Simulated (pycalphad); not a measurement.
Source of the numbers: pycalphad with the COST 507 light-alloy database (1999); pressure 1 atm. The data set is of 1999 and partly superseded. Amounts are mole fractions of atoms. Kinetics are ignored, which matters at the lower temperatures.

Give the equilibrium state of Mg-8.52Al-3.11Cu (at.%) at 137 °C.

HCP_A3, fraction 0.825, with 0.93 Al, <0.01 Cu at.%; QPHASE, fraction 0.147, with 43.8 Al, 18.8 Cu at.%; TAU, fraction 0.027, with 47.7 Al, 12.6 Cu at.%.

Give the equilibrium state of Mg-8.52Al-3.11Cu (at.%) at 277 °C.

HCP_A3, fraction 0.834, with 1.5 Al, <0.01 Cu at.%; QPHASE, fraction 0.166, with 43.8 Al, 18.8 Cu at.%.

Database names, with the compositions (at.%) that they take in these runs: QPHASE: Al 44 Mg 37 Cu 19; TAU: Al 47 Mg 40 Cu 12. HCP_A3 is hcp.
